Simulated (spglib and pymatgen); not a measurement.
Space group Pnma (No. 62); a = 7.175 Å, b = 5.323 Å, c = 9.928 Å, α = β = γ = 90.00°

```tsv
atom	site	symmetry	x	y	z
Cs	4c	.m.	0.2202	0.7500	0.4288
H	4c	.m.	0.2134	0.2500	0.6315
H	4c	.m.	0.1254	0.7500	0.0207
H	4c	.m.	0.3656	0.2500	0.2442
H	8d	1	0.0507	0.0925	0.2063
N	4c	.m.	0.1440	0.7500	0.1231
N	4c	.m.	0.0075	0.2500	0.2591
```

Primitive lattice vectors (Å):
```
7.1754  0.0000  0.0000
0.0000  5.3233  0.0000
0.0000  0.0000  9.9281
```

Problem. Compute the reciprocal basis b1, b2, b3 (a_i·b_j = 2π δ_ij).

Solution. rows in 1/Å:
```
0.8757  0.0000  0.0000
0.0000  1.1803  0.0000
0.0000  0.0000  0.6329
```

Zone volume 0.6541 Å⁻³.

Problem. How many irreducible k-points remain of a Γ-centred 4×4×4 mesh, with time reversal?

Solution. 27 of 64.

Structure: Materials Project mp-1198227, relaxed with DFT. Worked out with spglib and pymatgen to 0.01 Å.
